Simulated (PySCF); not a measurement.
Gas-phase reaction: BaF2 + 3 Ba(OH)2 = 4 BaOH + 2 HF + 2 O

Computed with PySCF (xtb for GFN2) and rigid-rotor harmonic-oscillator thermochemistry at 1 bar. The comparison is the NASA 1993 polynomial table, which mixes measured and estimated data. S°(298 K) at PBE0/def2-TZVP differs from the NASA 1993 table for BaF2 (-6 J/mol/K); whether the harmonic model or the table's entry is off was not settled. † marks an energy on the PBE0/def2-TZVP geometry and frequencies; other levels use their own. Open shells (unrestricted): BaOH (multiplicity 2), O (multiplicity 3, electronic degeneracy 9); the rest are closed-shell singlets. GFN2 has no spin-polarisation term. Spin-orbit splitting is ignored; it lowers the true energy and changes the entropy of O. Ba: scalar-relativistic def2 core potential, no spin-orbit coupling. The harmonic model lacks anharmonicity and excited electronic states, which grow with temperature; levels with a mode under 35 cm⁻¹ are left out. Soft modes under 120 cm⁻¹ make the harmonic entropy rough for BaF2, Ba(OH)2. The table's entry may be an old estimate for BaF2, Ba(OH)2, BaOH (not checked at source).

| level | ΔH°(298 K), kJ | minus table | ΔG°(1800 K), kJ |
|---|---|---|---|
| table | 1731.0 | - | 964.6 |
| GFN2-xTB | 1653.9 | -77.1 | 953.6 |
| HF/def2-TZVP† | 1043.8 | -687.2 | 231.0 |
| M06-2X/def2-TZVP† | 1694.8 | -36.2 | 882.0 |
| PBE/def2-SVP | 1757.8 | 26.8 | 947.5 |
| PBE0/def2-QZVP† | 1693.1 | -37.9 | 880.3 |
| PBE0/def2-TZVP | 1678.4 | -52.6 | 865.6 |
| r2SCAN/def2-TZVP† | 1746.8 | 15.8 | 934.0 |
| ωB97M-V/def2-TZVP† | 1760.0 | 29.0 | 947.2 |
| ωB97X-V/def2-TZVP† | 1775.2 | 44.2 | 962.4 |
